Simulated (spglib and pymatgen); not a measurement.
# Pr2Ir2O7 in Fd-3m

```cif
data_Ir16O56Pr16
_chemical_formula_sum 'Pr16 Ir16 O56'
_space_group_name_H-M_alt 'Fd-3m :1'
_space_group_IT_number 227
_space_group_name_Hall 'F 4d 2 3 -1d'
_cell_length_a 10.46079
_cell_length_b 10.46079
_cell_length_c 10.46079
_cell_angle_alpha 90.000
_cell_angle_beta 90.000
_cell_angle_gamma 90.000
loop_
_atom_site_label
_atom_site_type_symbol
_atom_site_symmetry_multiplicity
_atom_site_Wyckoff_symbol
_atom_site_fract_x
_atom_site_fract_y
_atom_site_fract_z
_atom_site_occupancy
Pr1 Pr 16 d 0.62500 0.62500 0.62500 1
Ir1 Ir 16 c 0.12500 0.12500 0.12500 1
O1 O 48 f 0.00000 0.00000 0.20605 1
O2 O 8 b 0.50000 0.50000 0.50000 1
```

Q: Decompose the zone-centre vibrations into irreducible representations and say which are IR or Raman active.

A: Point group m-3m, 22 atoms in the primitive cell, 66 modes. Γ = A1g + Eg + 2T1g + 4T2g + 3A2u + 3Eu + 8T1u + 4T2u. Acoustic: T1u. IR active: 7T1u. Raman active: A1g + Eg + 4T2g. Silent: 2T1g + 3A2u + 3Eu + 4T2u. (Labels as in phonopy's character tables, standard setting.)

The structure is the DFT-relaxed one (GGA, GGA+U or r2SCAN) of Materials Project entry mp-558448. (spglib and pymatgen; tolerance 0.01 Å.)
